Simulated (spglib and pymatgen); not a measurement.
ScFe$_{2}$: one structure

```cif
data_Fe16Sc8
_chemical_formula_sum 'Sc8 Fe16'
_space_group_name_H-M_alt 'Fd-3m :1'
_space_group_IT_number 227
_space_group_name_Hall 'F 4d 2 3 -1d'
_cell_length_a 7.03755
_cell_length_b 7.03755
_cell_length_c 7.03755
_cell_angle_alpha 90.000
_cell_angle_beta 90.000
_cell_angle_gamma 90.000
loop_
_atom_site_label
_atom_site_type_symbol
_atom_site_symmetry_multiplicity
_atom_site_Wyckoff_symbol
_atom_site_fract_x
_atom_site_fract_y
_atom_site_fract_z
_atom_site_occupancy
Sc1 Sc 8 a 0.00000 0.00000 0.00000 1
Fe1 Fe 16 d 0.62500 0.62500 0.62500 1
```

Task: Compute the powder pattern for Ag Kα radiation (λ = 0.560885 Å).

Result: Simulated powder pattern, Ag Kα, λ = 0.560885 Å (kinematic, ideal powder, no thermal factors, no anomalous dispersion; the 30 strongest lines at most, above 1 %, up to 2θ = 30°):

| 2θ (°) | d (Å) | I/Imax (%) | hkl |
|---|---|---|---|
| 7.92 | 4.063 | 16 | (111) |
| 12.94 | 2.488 | 19 | (220) |
| 15.19 | 2.122 | 100 | (311) |
| 15.87 | 2.032 | 50 | (222) |
| 18.34 | 1.759 | 9.6 | (400) |
| 20.01 | 1.615 | 4.2 | (331) |
| 22.52 | 1.437 | 6.8 | (422) |
| 23.90 | 1.354 | 31 | (511)+(333) |
| 26.06 | 1.244 | 28 | (440) |
| 27.27 | 1.190 | 2.9 | (531) |
| 29.20 | 1.113 | 2.7 | (620) |

Structure: Materials Project mp-540, relaxed with DFT. Analysis: spglib and pymatgen, 0.01 Å.
